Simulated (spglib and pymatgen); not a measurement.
Total pair distribution g(r) of the ideal crystal, all pairs weighted alike, broadened by a Gaussian of σ = 0.08 Å:

```
r (Å) | g(r)
      2.1 |  0.00
      2.2 |  0.07
      2.3 | ### 0.57
      2.4 | ############## 2.68
      2.5 | ############################## 5.92
      2.6 | ######################## 4.70
      2.7 | ####### 1.42
      2.8 | # 0.14
      2.9 |  0.00
      3.0 |  0.00
      3.1 |  0.00
      3.2 |  0.01
      3.3 | # 0.14
      3.4 | ##### 1.04
      3.5 | ############## 2.75
      3.6 | ############### 2.91
      3.7 | ######### 1.80
      3.8 | #### 0.73
      3.9 | ## 0.36
      4.0 | ## 0.39
      4.1 | # 0.17
      4.2 | # 0.18
      4.3 | ### 0.69
      4.4 | ####### 1.45
      4.5 | ###### 1.11
      4.6 | ###### 1.10
      4.7 | ####### 1.30
      4.8 | ##### 1.02
      4.9 | #### 0.72
      5.0 | ##### 1.02
      5.1 | ##### 0.95
      5.2 | ### 0.51
      5.3 | ## 0.33
      5.4 | ## 0.37
      5.5 | #### 0.77
      5.6 | ##### 0.94
      5.7 | ##### 1.00
      5.8 | ####### 1.39
      5.9 | ####### 1.40
      6.0 | ###### 1.24
```

Problem. Pick the candidate that matches the pair distribution.
A) RhSe2Cl7, P2₁/c (No. 14), a = 8.2187 Å, b = 14.3446 Å, c = 12.3790 Å, α = γ = 90.00°, β = 96.41°
B) RbReCl4, Cmcm (No. 63), a = 10.6037 Å, b = 14.9944 Å, c = 12.2743 Å, α = β = γ = 90.00°
C) CsReCl4, Ama2 (No. 40), a = 10.8027 Å, b = 14.2775 Å, c = 14.1410 Å, α = β = γ = 90.00°
D) ReSeCl, C222₁ (No. 20), a = 11.5339 Å, b = 14.7067 Å, c = 11.3168 Å, α = β = γ = 90.00°

Solution. D, ReSeCl, C222₁ (No. 20), a = 11.5339 Å, b = 14.7067 Å, c = 11.3168 Å, α = β = γ = 90.00°

Other candidates: RbReCl4, DFT-relaxed, Materials Project mp-504957; RhSe2Cl7, DFT-relaxed, Materials Project mp-613545; CsReCl4, DFT-relaxed, Materials Project mp-567702.

Structure: Materials Project mp-676712, relaxed with DFT. Worked out with spglib and pymatgen to 0.01 Å.
